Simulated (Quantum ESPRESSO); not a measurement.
Field gradients of Rb2LiTlF6 from the PAW reconstruction of the field gradient on a scalar-relativistic PBE ground state (a modified build of Quantum ESPRESSO, JTH datasets). The input of pw.x:

```
&CONTROL
  calculation = 'scf'
  prefix = 'x'
  pseudo_dir = './pseudo'
  outdir = './out'
  tprnfor = .true.
/
&SYSTEM
  ibrav = 0
  nat = 10
  ntyp = 4
  ecutwfc = 45
  ecutrho = 180
  occupations = 'fixed'
  nbnd = 42
/
&ELECTRONS
  conv_thr = 1e-11
/
ATOMIC_SPECIES
Rb 85.468 Rb.GGA_PBE-JTH.UPF
Li 6.940 Li.GGA_PBE-JTH.UPF
Tl 204.380 Tl.GGA_PBE-JTH.UPF
F 18.998 F.GGA_PBE-JTH.UPF
CELL_PARAMETERS angstrom
    0.000000000000     4.345650000000     4.345650000000
    4.345650000000     0.000000000000     4.345650000000
    4.345650000000     4.345650000000     0.000000000000
ATOMIC_POSITIONS crystal
Rb     0.250000000000     0.250000000000     0.250000000000
Rb     0.750000000000     0.750000000000     0.750000000000
Li     0.500000000000     0.500000000000     0.500000000000
Tl    -0.000000000000     0.000000000000     0.000000000000
F      0.253710000000     0.253710000000     0.746290000000
F      0.746290000000     0.746290000000     0.253710000000
F      0.746290000000     0.253710000000     0.253710000000
F      0.253710000000     0.746290000000     0.746290000000
F      0.253710000000     0.746290000000     0.253710000000
F      0.746290000000     0.253710000000     0.746290000000
K_POINTS automatic
5 5 5 0 0 0
```
Geometry: a computed entry of the Materials Project; it was not checked against measured cells. It is Rb2LiTlF6 in Fm-3m; whether this form has been observed was not checked. Stability against distortions was not tested.

Vzz is the sum of three terms, each taken along its main axis: the smooth valence density, the ions (nucleus and frozen core) with the augmentation charges of all other spheres, and the all-electron minus smooth density in the atom's own sphere. The split hangs on the datasets.  Cores are frozen. Against all-electron runs on small test molecules, this scheme's |Vzz| missed by −6 to +4 % (−29 % in KF) on F.

| site | smooth valence density | ions and other spheres | own sphere | Vzz (a.u.) |
|---|---|---|---|---|
| F (atoms 5, 6, 7, 8, 9, 10) | 0.070 | 0.130 | [?] | [?] |

Problem. Some entries are withheld; supply them.

Solution. 
- F (atoms 5, 6, 7, 8, 9, 10), own sphere: 0.946
- F (atoms 5, 6, 7, 8, 9, 10), Vzz (a.u.): 1.146
